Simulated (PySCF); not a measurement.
Gas-phase reaction: 3 GaBr + 3 HBr ⇌ 2 GaBr3 + GaH3

Computed with PySCF and rigid-rotor harmonic-oscillator thermochemistry at 1 bar. † marks an energy on the PBE0/def2-TZVP geometry and frequencies; other levels use their own. MP2 freezes the core. 6-31G* has spherical d functions here. All species are closed-shell singlets. B3LYP is the form with VWN-RPA correlation. Br, Ga: all electrons, no relativistic terms. GaH3: computed as isolated molecules; such fragments, hydroxides, amides, oligomers or adducts are transient or little studied in the gas. MP2 isn't extrapolated to the basis-set limit.

HF/6-31G* gives ΔH°(298 K) = -312 kJ.

What do ωB97X-V/def2-TZVP†, B3LYP/6-31G*, MP2/def2-TZVPP† give?

ωB97X-V/def2-TZVP†: -350 kJ; B3LYP/6-31G*: -216 kJ; MP2/def2-TZVPP†: -389 kJ. For scale, ΔH°(298 K) is -312 kJ at this level, -302 kJ at ωB97M-V/def2-TZVP†, and runs from -389 to -167 kJ over the 20 levels computed († marks an energy on the PBE0/def2-TZVP geometry).
